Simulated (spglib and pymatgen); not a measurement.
Film: Ti5Ga3, I4/mcm (No. 140), a = b = 10.2736 Å, c = 4.9765 Å, α = β = γ = 90.00°.

Substrate: InP, F-43m (No. 216), a = b = c = 5.9039 Å, α = β = γ = 90.00°; face (111).

Task: How well do low-index faces of Ti5Ga3 match InP (111)? Give a small common cell within about 3 % in length and 1 % in angle.

Result: This is not unique; one that fits is lattice matching after Zur and McGill, cells up to 250 Å², about 3 % in length and 1 % in angle, strain as put on the film; geometry alone, chemistry at the interface ignored.

```csv
film face,film meshes,substrate meshes,area (Å²),side 1 (Å),side 2 (Å),angle (°),strain 1 (%),strain 2 (%)
(001),none,–,–,–,–,–,–,–
(100),none,–,–,–,–,–,–,–
(110),5,12,181.1,14.46,14.46,60.0,+0.4,+0.4
(101),none,–,–,–,–,–,–,–
```

InP: Coordinates from mp-20351 of the Materials Project (computed, not measured).

Coordinates from mp-1188153 of the Materials Project (computed, not measured). (spglib and pymatgen; tolerance 0.01 Å.)
